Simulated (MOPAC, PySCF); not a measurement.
H$_{4}$InNO$_{2}$, SMILES `[OH][In]([OH])[NH2]`, neutral singlet in the gas phase. 

Cartesian coordinates (Å):
```xyz
8

N     -1.0315    -1.1002    -0.5737
In     0.3103     0.3155     0.0924
O     -0.0507     2.2877     0.0809
O      2.2176    -0.0825     0.5657
H     -0.8688    -2.0069    -0.1281
H     -1.9943    -0.8333    -0.3529
H     -0.9657     2.4593    -0.2008
H      2.3831    -1.0397     0.5165
```
Charge 0, multiplicity 1.

All levels are single points at this geometry (PBE-D3(BJ)/def2-TZVP); Pople sets use spherical d functions. Orbital energies aren't observables, and empty levels follow the basis.

PM3 in MOPAC gives HOMO (eV) = -10.08.

**Question.** Estimate the HOMO (eV) from each of these levels: PBE-D3(BJ)/def2-TZVP in PySCF; B3LYP/6-311+G** (LANL2DZ on In) in PySCF; B3LYP/6-31G* (LANL2DZ on In) in PySCF; BP86/6-31G* (LANL2DZ on In) in PySCF; PBE/6-31G* (LANL2DZ on In) in PySCF; AM1 in MOPAC; PM6 in MOPAC; PM7 in MOPAC.

**Answer.** 
| level | HOMO (eV) |
|---|---|
| PBE-D3(BJ)/def2-TZVP in PySCF | -6.29 |
| B3LYP/6-311+G** (LANL2DZ on In) in PySCF | -7.63 |
| B3LYP/6-31G* (LANL2DZ on In) in PySCF | -7.01 |
| BP86/6-31G* (LANL2DZ on In) in PySCF | -5.91 |
| PBE/6-31G* (LANL2DZ on In) in PySCF | -5.80 |
| AM1 in MOPAC | -10.21 |
| PM6 in MOPAC | -10.71 |
| PM7 in MOPAC | -10.34 |
